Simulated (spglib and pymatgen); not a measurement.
**In$_{6}$Se$_{7}$ in P2₁**

Space group P2₁ (No. 4); a = 9.620 Å, b = 4.134 Å, c = 18.028 Å, α = γ = 90.00°, β = 100.91°

```csv
atom,site,symmetry,x,y,z
In,2a,1,0.4737,0.7433,0.2720
In,2a,1,0.6717,0.2486,0.5338
In,2a,1,0.0157,0.7530,0.6040
In,2a,1,0.3527,0.2547,0.0470
In,2a,1,0.0688,0.7542,0.1242
In,2a,1,0.1808,0.2550,0.8131
Se,2a,1,0.7593,0.2541,0.2731
Se,2a,1,0.2462,0.2536,0.1796
Se,2a,1,0.4701,0.2465,0.4073
Se,2a,1,0.5561,0.7557,0.0919
Se,2a,1,0.1209,0.7512,0.3419
Se,2a,1,0.8358,0.2531,0.0062
Se,2a,1,0.1691,0.2418,0.5320
```

### Question
Do the factor-group analysis of the Γ-point phonons.

### Answer
Point group 2, 26 atoms in the primitive cell, 78 modes. Γ = 39A + 39B. Acoustic: A + 2B. IR active: 38A + 37B. Raman active: 38A + 37B. Silent: none. (Labels as in phonopy's character tables, standard setting.)

Structure: Materials Project mp-567596, relaxed with DFT. Worked out with spglib and pymatgen to 0.01 Å.
